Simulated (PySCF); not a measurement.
Gas-phase reaction: 2 HBNH ⇌ 2 B + N₂ + 4 H

Energies from PySCF, thermal terms from the rigid-rotor harmonic-oscillator model, ideal gas at 1 bar. † marks an energy on the PBE0/def2-TZVP geometry and frequencies; other levels use their own. 6-31G* has spherical d functions here. Open shells (unrestricted): B (multiplicity 2), H (multiplicity 2); the rest are closed-shell singlets. Spin-orbit splitting is ignored; it lowers the true energy and changes the entropy of B. B3LYP is the form with VWN-RPA correlation. HBNH: computed as isolated molecules; such fragments, hydroxides, amides, oligomers or adducts are transient or little studied in the gas.

B3LYP/def2-TZVP† gives ΔH°(298 K) = 1943 kJ.

### Question
What do ωB97X-V/def2-TZVP†, B3LYP/6-31G*, PBE0/def2-QZVP† give?

### Answer
ωB97X-V/def2-TZVP†: 1907 kJ; B3LYP/6-31G*: 1928 kJ; PBE0/def2-QZVP†: 1933 kJ. For scale, ΔH°(298 K) is 1943 kJ at this level, 1934 kJ at ωB97M-V/def2-TZVP†, and runs from 1480 to 2801 kJ over the 20 levels computed.
